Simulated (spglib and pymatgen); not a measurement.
Mg₄AlB₁₀ in P6/mmm

```cif
data_AlB10Mg4
_chemical_formula_sum 'Mg4 Al1 B10'
_space_group_name_H-M_alt 'P6/mmm'
_space_group_IT_number 191
_space_group_name_Hall '-P 6 2'
_cell_length_a 3.05074
_cell_length_b 3.05074
_cell_length_c 17.26380
_cell_angle_alpha 90.000
_cell_angle_beta 90.000
_cell_angle_gamma 120.000
loop_
_atom_site_label
_atom_site_type_symbol
_atom_site_symmetry_multiplicity
_atom_site_Wyckoff_symbol
_atom_site_fract_x
_atom_site_fract_y
_atom_site_fract_z
_atom_site_occupancy
Mg1 Mg 2 e 0.00000 0.00000 0.19551 1
Mg2 Mg 2 e 0.00000 0.00000 0.39828 1
Al1 Al 1 a 0.00000 0.00000 0.00000 1
B1 B 4 h 0.33333 0.66667 0.09075 1
B2 B 4 h 0.33333 0.66667 0.29602 1
B3 B 2 d 0.33333 0.66667 0.50000 1
```

Problem. How many optical modes are there at Γ, of which symmetry, and which show in IR and Raman spectra?

Solution. Point group 6/mmm, 15 atoms in the primitive cell, 45 modes. Γ = 4A1g + 3B1g + 4E1g + 3E2g + 6A2u + 2B2u + 6E1u + 2E2u. Acoustic: A2u + E1u. IR active: 5A2u + 5E1u. Raman active: 4A1g + 4E1g + 3E2g. Silent: 3B1g + 2B2u + 2E2u. (Labels as in phonopy's character tables, standard setting.)

The structure is the DFT-relaxed one (GGA, GGA+U or r2SCAN) of Materials Project entry mp-1222150. Analysis: spglib and pymatgen, 0.01 Å.
